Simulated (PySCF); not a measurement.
Isomers of C3H4O2. All species are isolated molecules in the gas phase. One relaxed conformer stands for each flexible species; it need not be the lowest. Strings in code marks are SMILES.

The numbers are results of B3LYP-D3(BJ)/def2-TZVP (PySCF 2.14.0), not measurements. All candidates: neutral, multiplicity 1. B3LYP has the VWN-RPA correlation part, as in Gaussian. Delta-SCF ions had no search for a lower state. Excitations are Tamm–Dancoff values on a coarser integration grid. The basis has no diffuse functions, so Rydberg states are missing or too high.

- T1 excitation (TDA): 4.41 eV
- vertical ionisation energy (Delta-SCF): 8.59 eV
- HOMO–LUMO gap: 6.60 eV

Question: Which member has these values?
A) `O/C=C1/CO1` (H–O–C–C torsion 0°)
B) `O=CCC=O` (O–C–C–C torsion -70°, C–C–C–O torsion -126°)
C) `O=C/C=C\O` (O–C–C–C torsion 0°, C–C–O–H torsion 0°)
D) `OC#CCO`

Answer: A, `O/C=C1/CO1` (H–O–C–C torsion 0°). The others give `O=CCC=O` (O–C–C–C torsion -70°, C–C–C–O torsion -126°): 3.37 eV, 9.91 eV, 5.48 eV; `O=C/C=C\O` (O–C–C–C torsion 0°, C–C–O–H torsion 0°): 3.18 eV, 9.75 eV, 5.25 eV; `OC#CCO`: 5.57 eV, 9.52 eV, 6.93 eV
